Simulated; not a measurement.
# Ag(110) / 3 layers Pt(110) / Ag(110): resistance against film thickness

Aim: what a thin film of another metal adds to the resistance, first Ag(110) / 3 layers Pt(110) / Ag(110).

Calculated with an electronic-structure code; plane-wave DFT, LDA, PAW files; ballistic transport by layer matching (Landauer), zero bias.

## (1) Set-up

The cell holds 15 atoms: 12 Ag and 3 Pt. Cell: a = 2.889 Å, b = 4.086 Å, c = 21.315 Å, α = 84.5°, β = 86.1°, γ = 90.0°. It derives from Ag and Pt. Regions: lead, 12 atoms (12 Ag); films, 3 atoms (3 Pt). The structure is stacked along c, and the current runs across the ab planes.

## (2) With 3 layers

The film is laid into the lead at the lead's in-plane lattice, and the cell closes on the lead's own image. The mesh across the current, 26×18, is finer than the density's, because channels open and close sharply across the zone. Energies from -1 to 1 eV in steps of 0.036 eV cover the slope of the Fermi function at 300 K, so the program can form a conductance.

The input, input.yaml:

```yaml
crystal:
  lattice:
    - [2.8893797293, 0.0, 0.0]
    - [0.0, 4.0862, 0.0]
    - [1.4446898646, 2.0431, 21.1679946968]
  atoms:
    - { symbol: Ag, position: [0.9829378044, 0.9829378044, 0.0341243912] }
    - { symbol: Ag, position: [0.4488134132, 0.4488134132, 0.1023731737] }
    - { symbol: Ag, position: [0.914689022, 0.914689022, 0.1706219561] }
    - { symbol: Ag, position: [0.3805646307, 0.3805646307, 0.2388707385] }
    - { symbol: Ag, position: [0.8464402395, 0.8464402395, 0.307119521] }
    - { symbol: Ag, position: [0.3123158483, 0.3123158483, 0.3753683034] }
    - { symbol: Pt, position: [0.7801691018, 0.7801691018, 0.4396617964] }
    - { symbol: Pt, position: [0.25, 0.25, 0.5] }
    - { symbol: Pt, position: [0.7198308982, 0.7198308982, 0.5603382036] }
    - { symbol: Ag, position: [0.1876841517, 0.1876841517, 0.6246316966] }
    - { symbol: Ag, position: [0.6535597605, 0.6535597605, 0.692880479] }
    - { symbol: Ag, position: [0.1194353693, 0.1194353693, 0.7611292615] }
    - { symbol: Ag, position: [0.585310978, 0.585310978, 0.8293780439] }
    - { symbol: Ag, position: [0.0511865868, 0.0511865868, 0.8976268263] }
    - { symbol: Ag, position: [0.5170621956, 0.5170621956, 0.9658756088] }
kpoints:
  mp_grid: { grid: [13, 9, 2] }
hamiltonian:
  xc: lda
scf:
  occupations: { method: fermi_dirac, width: 0.1 }
output:
  transmission: { leads: [[0, 1]], kmesh: [26, 18], e_range: [-1.0, 1.0], de: 0.036 }
  write_potential: true
  write_density: true
  volumetric_format: npy
  elf: true
```

Started as:

```console
> dft run input.yaml --threads 4 --pin off --max-ram 8192MiB --backend cpu --events-out ev --progress --plain --runs-dir out
```

Numbers of over 12 decimals in the logs are rounded to 6 here.

Log:

```text
Warning: crystal.symmetry: narrowed to the stabiliser of the k-point mesh — unitary ops 8 → 2; excluded 6 operations that carry a point of the 13×9×2 mesh (shift [0, 0, 0]) off the mesh (the run samples exactly the mesh kpoints.mp_grid names, as under crystal.symmetry.detect: false, and its converged state has the mesh's symmetry, not the crystal's; ε∞, the Born charges and the force constants of a linear response (`dielectric:` by the response, `phonons.method: dfpt`) are averaged over those of the crystal's operations that the state keeps within a tolerance, where `mesh_tensors`, `unaveraged_element` or `gamma_mean_max_change_ev_ang2` stands beside them; [rest of the remark cut]
Engine: dft, x86_64-unknown-linux-gnu
Pseudopotentials: kind: paw
Pseudopotential: Ag, paw, valence charge 19, recommended cutoff 420 eV (normal), Ag.paw
Pseudopotential: Pt, paw, valence charge 18, recommended cutoff 420 eV (normal), Pt.paw
Functional definition: SPW92
  exchange = slater_x
  correlation = pw_c
Crystal: 15 atoms, lattice volume = 249.922 Å³
Basis set: ecut = 420 eV, 4865 PW (Γ)
Bands: 170, of which v1, the nominal top of the filled ones, is band 141 counted from 1 (140 counted from 0)
Symmetry: 2 space group operations
k-points: 118 of 234
Non-local potential: Ag, projectors of the file, l = 0: 3, l = 1: 2, l = 2: 2, l = 3: 1
Non-local potential: Pt, projectors of the file, l = 0: 3, l = 1: 2, l = 2: 2, l = 3: 1
PAW form: soft (Blöchl's): semilocal exchange-correlation on the pseudo side does not see the compensation charge
PAW frozen core: Ag, regenerated for the run's functional, and the local potential with it (the file was generated under x = pbe(κ = 0.804, μ = 0.219515), c = pbe(β = 0.066725))
PAW frozen core: Pt, regenerated for the run's functional, and the local potential with it (the file was generated under x = pbe(κ = 0.804, μ = 0.219515), c = pbe(β = 0.066725))
PAW one-centre angular grid: Ag, 590 points (default); XC on 64 Gauss nodes
PAW one-centre angular grid: Pt, 590 points (default); XC on 64 Gauss nodes
Initial density: superposition of atomic densities (neutral atoms: chi_scale 0, normalization atom), corrected by the library's trained network
Initial wavefunctions: pseudopotential atomic-orbital guess
Functional: x = slater, c = lda
SCF iter   1: F=—  HF=-126232.452314 eV  |F-HF|=—  |Δ(HF+E_count)|=         —  Δρ=1.68e-2  dr2=6.36e0  ethr=1.77e-3  ⟨swp⟩=4.6  Hψ=59735  notcnv=0  defer=1376
preconditioner: auto → Kerker (q_TF=auto, 2.784 Å⁻¹)  [metal: Δε(μ)=0.002 eV  Ē_g=10.430 eV  σ=0.100 eV  W_gap=0.01  n_scr=94 (ndim 8)  ℏωp=29.9 eV  f_vac=0.000  D(μ)=7.72/eV (n_scr^D=50)]
SCF iter   2: F=—  HF=-126232.314143 eV  |F-HF|=—  |Δ(HF+E_count)|=   1.38e-1  Δρ=7.88e-3  dr2=2.82e0  ethr=1.77e-3  ⟨swp⟩=1.0  Hψ=23132  notcnv=0  defer=1585
SCF iter   3: F=—  HF=-126232.261504 eV  |F-HF|=—  |Δ(HF+E_count)|=   5.26e-2  Δρ=1.54e-3  dr2=3.46e-1  ethr=9.99e-4  ⟨swp⟩=1.0  Hψ=18091  notcnv=0  defer=1667
SCF iter   4: F=—  HF=-126232.254833 eV  |F-HF|=—  |Δ(HF+E_count)|=   6.67e-3  Δρ=9.32e-4  dr2=5.52e-2  ethr=1.23e-4  ⟨swp⟩=1.0  Hψ=18091  notcnv=0  defer=1667
SCF iter   5: F=—  HF=-126232.253082 eV  |F-HF|=—  |Δ(HF+E_count)|=   1.75e-3  Δρ=3.26e-4  dr2=2.42e-3  ethr=1.96e-5  ⟨swp⟩=1.0  Hψ=18945  notcnv=0  defer=1698
SCF iter   6: F=—  HF=-126232.253010 eV  |F-HF|=—  |Δ(HF+E_count)|=   7.19e-5  Δρ=9.95e-5  dr2=3.85e-4  ethr=8.57e-7  ⟨swp⟩=1.0  Hψ=20016  notcnv=0  defer=1781
SCF iter   7: F=—  HF=-126232.252988 eV  |F-HF|=—  |Δ(HF+E_count)|=   2.28e-5  Δρ=3.86e-5  dr2=4.25e-5  ethr=1.37e-7  ⟨swp⟩=1.2  Hψ=18116  notcnv=0  defer=1781
SCF iter   8: F=—  HF=-126232.253269 eV  |F-HF|=—  |Δ(HF+E_count)|=   2.81e-4  Δρ=1.69e-5  dr2=4.01e-6  ethr=1.51e-8  ⟨swp⟩=1.5  Hψ=18783  notcnv=0  defer=1883
SCF iter   9: F=—  HF=-126232.253269 eV  |F-HF|=—  |Δ(HF+E_count)|=   2.41e-7  Δρ=6.86e-6  dr2=6.38e-7  ethr=1.42e-9  ⟨swp⟩=1.3  Hψ=18266  notcnv=0  defer=1883
SCF iter  10: F=—  HF=-126232.253268 eV  |F-HF|=—  |Δ(HF+E_count)|=   7.28e-8  Δρ=2.38e-6  dr2=1.08e-7  ethr=2.26e-10  ⟨swp⟩=1.8  Hψ=21139  notcnv=0  defer=1883
SCF iter  11: F=-126232.253268 eV  HF=-126232.253268 eV  |F-HF|=1.59e-8  |Δ(HF+E_count)|=   1.21e-8  Δρ=9.43e-7  dr2=1.66e-8  ethr=3.55e-11  ⟨swp⟩=7.7  Hψ=66484  notcnv=0
SCF 1 converged in 11 iterations: F = -126232.253268 eV  dr2 = 1.66e-8
  greatest PAW one-centre occupation: 1.002 electrons in one spin orbital (limit 2), on the Ag atom at site 9 (counted from 0), in its partial waves of l = 0
transmission: 762 of 7552 steps passed
transmission: 1514 of 7552 steps passed
[...]
transmission: 7552 of 7552 steps passed
SCF converged after 11 iterations
Free energy (F): -126232.253268 eV
Harris-Foulkes:  -126232.253268 eV  (|F-HF|=1.59e-8)
Internal energy: -126232.025594 eV  (E = F + TS)
E sigma→0 (E₀):  -126232.139431 eV
Entropy (-TS):   -0.227674 eV (-15.178 meV/atom)
Fermi energy:    17.944195 eV
--- Per-component energies (eV) ---
  E_band       = -3305.837493
  E_kinetic    = 8242.947134
  E_local      = -31015.538004  (includes V_loc(G=0)·N_el)
  E_nonlocal   = 1658.856211
  E_hartree    = 13685.720444
  E_xc         = -2985.339449
  E_vxc        = -3723.470453  (∫ρ·V_xc dr)
  E_paw        = -72774.946496  (= ΣΔE_a)
  E_vpaw       = -5840.076484  (= ΣTr[D̂ρ^β])
  E_aug_tail   = 0.003801  (compensation charges beyond the density's cutoff)
  E_ewald      = -43053.818532
  E_core_change = 10.089298  (= ΣΔE_core)
  E_smearing   = -0.227674  (= −TS)
  E_closure    = -0.000000  (closes the sum)
  Σ components = -126232.253268   (vs F -126232.253268, Δ=0.00e0)
--- Band table (eV; the first three rows and the last of 118) ---
  k-point 0: bands = [... 137 lower, 16.6373, 16.6927, 16.8173, 17.4380, 18.1891, 18.7459, 19.0504, 19.7515, ... 25 higher]
  k-point 1: bands = [... 137 lower, 16.7101, 16.8173, 17.4380, 17.5339, 17.7101, 18.1891, 19.4665, 20.1837, ... 25 higher]
  k-point 2: bands = [... 137 lower, 16.5302, 16.6680, 16.9110, 17.5135, 18.0897, 18.6687, 18.9384, 19.0928, ... 25 higher]
  k-point 117: bands = [... 137 lower, 17.7603, 18.1995, 18.2818, 18.6108, 18.7838, 18.9489, 19.1336, 19.5646, ... 25 higher]
--- Transmission ---
  basis      : 101 plane waves across, 32 finite elements along
  points     : 236, standing for a mesh of 26 x 18
  filling    : by the input's occupations and mesh, since the crystals that have channels conduct as metals do. If one of these is a semiconductor, that mesh has misplaced its level
  energies   : 56 from -1.000000 to 0.980000 eV about the Fermi level, 0.036000 eV apart; the leads are filled to 0.000000 eV, and channels, transmission and decay are at 0.008000 eV
  crystal 0  : Ag1, at the sites [0, 1], period 1.4447 Å, over 17.34 Å; its Hamiltonian steps by up to 4.8 meV
    offset         : up to 0.0000 Å between an atom of the period and one for which it stands
    filled         : 13.3 meV over the level at which it is neutral
    channels       : 1.386752e0 a spin
    conductance    : 9.0661e14 S/m² at 300 K; may be off by some 0.0 % by where its bands' edges are placed, 4.8 % from the k-mesh, 0.1 % from the distance to neutral
    slowest decay  : 0.0673 /Å at (0.0769, 0.5000)
  junction   : crystal 0 to crystal 0, 0.70 to 20.42 Å
    transmission   : 7.523128e-1 a spin
    conductance    : 4.9373e14 S/m² at 300 K (4.8727e14 on every other point, 4.9401e14 on every other energy)
    error estimate : 0.1 % from the energy spacing and 0.0 % from band edges of the leads and from resonances (wavevectors taken as independent; lower de), 6.1 % from the k-mesh, 1.2 % from the steps of its leads' Hamiltonians or their offsets (lay more layers), 0.2 % from the distance to neutral
    resistance     : 9.2240e-4 Ω µm² beyond half of each lead's own
```

It took 4.6 min on 4 threads of AMD EPYC 9R45, shared host; peak memory 3.3 GiB.

This step gave:

```yaml
free_energy: -126232.2533 eV
energy_at_zero_smearing: -126232.1394 eV
fermi_energy: 17.94 eV
cell_area: 11.81 Å²
step_of_the_lead_s_potential: 4.8 meV
ballistic_conductance_of_the_lead: 9.07e14 S/m²
estimated_errors_of_the_lead_s_conductance: 0, 4.8, 0.1 % (band edges, k-mesh, distance from neutral)
lead_conductance_per_cell: 1.381 G₀
conductance_of_the_junction: 4.94e14 S/m²
junction_conductance_per_cell: 0.7523 G₀
estimated_errors_of_the_junction_s_conductance: 0.1, 0, 6.1, 1.2, 0.2 % (energy step, band edges, k-mesh, leads' steps, distance from neutral)
area_resistance_that_the_stack_adds_contact_term_taken_off_spin_by_spin: 0.9224 fΩ m²
```

Per spin. Table of transmission, zone mean by energy, zero at the Fermi level:

energy (eV), transmission, zone mean and a bar from the least value:
```
   -1.000       0.85 ###############
   -0.964       0.85 ###############
   -0.892       0.84 ##############
   -0.856       0.84 ##############
   -0.784       0.80 ###########
   -0.748       0.81 ############
   -0.676       0.78 #########
   -0.640       0.76 ########
   -0.568       0.73 #####
   -0.532       0.71 ####
   -0.460       0.68 #
   -0.424       0.69 ##
   -0.352       0.66 
   -0.316       0.67 #
   -0.244       0.71 ####
   -0.208       0.74 ######
   -0.136       0.74 ######
   -0.100       0.75 #######
   -0.028       0.74 ######
    0.008       0.75 #######
    0.080       0.74 ######
    0.116       0.75 #######
    0.188       0.78 ##########
    0.224       0.80 ###########
    0.296       0.84 ##############
    0.332       0.86 ################
    0.404       0.90 ###################
    0.440       0.90 ###################
    0.512       0.93 ######################
    0.548       0.94 #######################
    0.620       0.97 ########################
    0.656       0.98 #########################
    0.728       1.00 ###########################
    0.764       1.01 ############################
    0.836       1.01 ############################
    0.872       1.02 #############################
    0.944       1.03 #############################
    0.980       1.04 ##############################
```

Per spin. The open channels, zone mean, lead by energy, zero at the Fermi level:

energy (eV), open channels, zone mean, lead and a bar from the least value:
```
   -1.000       1.18 
   -0.892       1.18 
   -0.820       1.22 ####
   -0.712       1.23 ######
   -0.640       1.24 #######
   -0.532       1.30 ############
   -0.424       1.37 ###################
   -0.352       1.36 ##################
   -0.244       1.37 ###################
   -0.136       1.35 #################
   -0.064       1.37 ###################
    0.008       1.39 #####################
    0.044       1.39 #####################
    0.116       1.38 ####################
    0.224       1.43 ##########################
    0.332       1.45 ############################
    0.404       1.45 ############################
    0.512       1.42 ########################
    0.620       1.42 ########################
    0.692       1.44 ###########################
    0.800       1.47 ##############################
    0.872       1.43 ##########################
    0.980       1.43 #########################
```

Transmission over k1 and k2. At 0.0080 eV from the Fermi level.

Ten even steps from '_' (0.00) to '@' (1.98):
```
====--==++******++====++______++====++******++==--==
__==::::::::--========::**++**::========--::::::::==
____--..______..--**++%%##**##%%++**--..______..--__
____==________::====++%%%%##%%%%++====::________==__
__________..--==========**%%**==========--..________
________..================##================..______
______..==++============::==::============++==..____
____::==++==================================++==::__
______++======================================++____
____::==++==================================++==::__
______..==++============::==::============++==..____
________..================##================..______
__________..--==========**%%**==========--..________
____==________::====++%%%%##%%%%++====::________==__
____--..______..--**++%%##**##%%++**--..______..--__
__==::::::::--========::**++**::========--::::::::==
====--==++******++====++______++====++******++==--==
%%@@@@@@@@%%##**++++==__________==++++**##%%@@@@@@@@
```
Columns: k1 (b1) from -0.5 to 0.462; rows upwards: k2 (b2) from -0.5 to 0.444.

Open channels over k1 and k2. At 0.0080 eV from the Fermi level.

Values, 12 rows by 16 columns, each cell a mean:
```
2.00 1.74 1.85 2.00 2.00 2.00 2.00 1.18 0.67 1.69 2.00 2.00 2.00 2.00 1.72 1.87
1.74 1.08 1.18 1.54 2.00 2.00 2.00 2.00 2.00 2.00 2.00 2.00 1.95 1.33 1.05 1.21
1.62 1.00 1.00 1.00 1.05 1.67 1.95 2.00 2.00 2.00 1.82 1.46 1.00 1.00 1.00 1.00
1.62 1.00 1.00 1.00 1.00 1.00 1.28 1.33 1.74 1.33 1.15 1.00 1.00 1.00 1.00 1.00
1.62 1.00 1.00 1.00 1.00 1.00 1.00 1.00 1.00 1.00 1.00 1.00 1.00 1.00 1.00 1.00
1.62 1.00 1.00 1.00 1.00 1.00 1.00 1.00 1.00 1.00 1.00 1.00 1.00 1.00 1.00 1.00
1.62 1.00 1.00 1.00 1.00 1.00 1.00 1.00 1.00 1.00 1.00 1.00 1.00 1.00 1.00 1.00
1.62 1.00 1.00 1.00 1.00 1.00 1.00 1.00 1.41 1.00 1.00 1.00 1.00 1.00 1.00 1.00
1.62 1.00 1.00 1.00 1.03 1.33 1.90 2.00 2.00 2.00 1.64 1.23 1.00 1.00 1.00 1.00
1.62 1.00 1.00 1.21 1.69 2.00 2.00 2.00 2.00 2.00 2.00 1.90 1.62 1.00 1.00 1.00
2.00 1.49 1.69 2.00 2.00 2.00 2.00 1.59 1.33 1.85 2.00 2.00 2.00 2.00 1.44 1.74
2.00 2.00 2.00 2.00 2.00 2.00 1.69 0.26 0.00 0.72 2.00 2.00 2.00 2.00 2.00 2.00
```
Columns: k1 (b1) from -0.5 to 0.462; rows upwards: k2 (b2) from -0.5 to 0.444.

Electrostatic potential energy in the cb plane at fractional x = 0.188, with atoms of Pt and Ag within 0.2 Å of it. With pseudopotentials it is smooth inside the atoms' cores, unlike the true potential.

Ten even steps from '0' (-26 eV) to '9' (21 eV), each cell a mean:
```
23699985458999987899999999999999998789999854
55799986568999987799999989999999999999999998
88999998789999988899999889999999999999999999
99988899999999999999999999999999999999999999
99876689998767899998889999999999999999999999
99854479997434699985457998755799998899999999
99864579997322589963124897200379975568999988
99987789998533589962013785000058841126999644
88999999999766799974225886000048730014898411
45899998889999999997667998300169841014897300
23699986678999999999999999865789974346998521
```
Columns run along c (16.0 Å, from fractional 0.03 to 0.78 of the cell; values clipped at the 3rd and 97th percentile), rows up along b (4.1 Å). Atoms in or near the plane, at fractional coordinates: Pt at (0.50, 0.25), Ag at (0.62, 0.19), Ag at (0.76, 0.12).

Valence density in the cb plane at fractional x = 0.188, with atoms of Pt and Ag within 0.2 Å of it. It is the smooth field of the valence electrons, not physical close to the nuclei.

Values in e/Å³, 6 rows by 16 columns, each cell a mean:
```
 2  0  1  1  0  0  0  0  0  0  0  0  0  0  0  1
 0  0  0  0  0  0  0  0  0  0  0  0  0  0  0  0
 0  1  0  0  1  0  0  1  0  0  0  0  0  0  0  0
 0  1  1  0  5  1  1  7  1  2  3  0  2  1  0  0
 0  0  0  0  1  1  1  6  1  4  8  1 10  6  0  7
 3  0  0  1  0  0  0  1  0  1  2  0  5  3  0  9
```
Columns run along c (16.0 Å, from fractional 0.03 to 0.78 of the cell), rows up along b (4.1 Å). Atoms in or near the plane, at fractional coordinates: Pt at (0.50, 0.25), Ag at (0.62, 0.19), Ag at (0.76, 0.12).

ELF in the cb plane at fractional x = 0.188, with atoms of Pt and Ag within 0.2 Å of it. It is the smooth field of the valence electrons, not physical close to the nuclei.

Values, 6 rows by 16 columns, each cell a mean:
```
0.40 0.18 0.27 0.31 0.17 0.21 0.20 0.17 0.24 0.23 0.21 0.24 0.19 0.19 0.18 0.27
0.19 0.18 0.19 0.20 0.17 0.19 0.19 0.17 0.25 0.21 0.16 0.26 0.18 0.15 0.17 0.16
0.17 0.30 0.21 0.18 0.30 0.20 0.18 0.24 0.21 0.25 0.24 0.24 0.18 0.16 0.17 0.16
0.17 0.35 0.24 0.20 0.51 0.28 0.25 0.56 0.27 0.39 0.49 0.23 0.32 0.25 0.18 0.22
0.20 0.19 0.18 0.18 0.33 0.22 0.23 0.55 0.28 0.49 0.64 0.27 0.63 0.48 0.20 0.55
0.40 0.18 0.22 0.23 0.17 0.17 0.18 0.23 0.21 0.31 0.43 0.23 0.47 0.40 0.20 0.60
```
Columns run along c (16.0 Å, from fractional 0.03 to 0.78 of the cell), rows up along b (4.1 Å). Atoms in or near the plane, at fractional coordinates: Pt at (0.50, 0.25), Ag at (0.62, 0.19), Ag at (0.76, 0.12).

The lead's potential steps by 4.8 meV from period to period, small in itself. The program estimates the junction's conductance to 6.1 % from the k-mesh, 0.2 % from the leads' distance from neutral and 1.2 % from their steps.

By hand: 1/G − 1/G_lead = 1/0.4937 − 1/0.9066 = 0.922 fΩ m² with G in 10¹⁵ S/m².

[end of part 1 of 2]

[Logs are printed without paths, hosts, clocks, repeated set-up lines and the standing remarks that a program may print on its own settings, such as how far it seeks lower states.]

[Hosts, paths, dates, database ids (printed as entryN), source tags and the programs' standing remarks are cut or masked in the printed files.]
